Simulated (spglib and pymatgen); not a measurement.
Given:

```
Ce3(CuSn)4
1.0
   -2.31277     3.48544     7.48506
    2.31277    -3.48544     7.48506
    2.31277     3.48544    -7.48506
Ce Cu Sn
3 4 4
Direct
  0.13302   0.13302   0.00000
  0.86698   0.86698   0.00000
  0.50000   0.00000   0.50000
  0.51566   0.33232   0.18334
  0.48434   0.66768   0.81666
  0.14898   0.33232   0.81666
  0.85102   0.66768   0.18334
  0.71649   0.21649   0.50000
  0.28351   0.78351   0.50000
  0.20237   0.50000   0.70237
  0.79763   0.50000   0.29763
```

Reduce this cell to its standard setting and name the space group.

Orthorhombic, point group mmm, Pearson symbol oI22; the primitive cell holds 11 atoms. Sites, in one of the equivalent choices of origin:

Space group Immm (No. 71); a = 4.6255 Å, b = 6.9709 Å, c = 14.9701 Å, α = β = γ = 90.00°

```json
[
 {"atom": "Ce", "site": "4i", "symmetry": "mm2", "x": "0.0000", "y": "0.0000", "z": "0.1330"},
 {"atom": "Ce", "site": "2d", "symmetry": "mmm", "x": "0.0000", "y": "0.5000", "z": "0.0000"},
 {"atom": "Cu", "site": "8l", "symmetry": "m..", "x": "0.0000", "y": "0.1833", "z": "0.3323"},
 {"atom": "Sn", "site": "4j", "symmetry": "mm2", "x": "0.0000", "y": "0.5000", "z": "0.2165"},
 {"atom": "Sn", "site": "4h", "symmetry": "m2m", "x": "0.5000", "y": "0.2024", "z": "0.0000"}
]
```

Coordinates from mp-542881 of the Materials Project (computed, not measured). (spglib and pymatgen; tolerance 0.01 Å.)
